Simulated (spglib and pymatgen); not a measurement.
Simulated powder pattern, Fe Kα, λ = 1.93735 Å (kinematic, ideal powder, no thermal factors, no anomalous dispersion; the 14 strongest lines at most, above 1 %, up to 2θ = 90°):

```tsv
2θ (°)	I/Imax (%)
24.87	71
27.00	49
27.01	100
27.15	49
34.14	93
42.60	20
42.80	18
51.63	51
51.89	51
68.69	16
68.71	16
71.89	32
80.50	16
88.97	20
```

### Question
Pick the candidate that matches the pattern.
(A) CsCrF4, P-62m (No. 189), a = b = 9.8403 Å, c = 3.9642 Å, α = β = 90.00°, γ = 120.00°
(B) Li2FeF6, P4₂/mnm (No. 136), a = b = 4.6415 Å, c = 8.5581 Å, α = β = γ = 90.00°
(C) Li2CrCl4, C2/m (No. 12), a = 7.4871 Å, b = 10.1544 Å, c = 3.7978 Å, α = γ = 90.00°, β = 95.47°
(D) Li2CrF6, P2₁/c (No. 14), a = 4.6611 Å, b = 4.6737 Å, c = 10.1038 Å, α = γ = 90.00°, β = 117.09°

### Answer
D, Li2CrF6, P2₁/c (No. 14), a = 4.6611 Å, b = 4.6737 Å, c = 10.1038 Å, α = γ = 90.00°, β = 117.09°

Other candidates: Li2CrCl4, DFT-relaxed, Materials Project mp-567474; CsCrF4, DFT-relaxed, Materials Project mp-27149; Li2FeF6, DFT-relaxed, Materials Project mp-755193.

Coordinates from mp-1180673 of the Materials Project (computed, not measured). (spglib and pymatgen; tolerance 0.01 Å.)
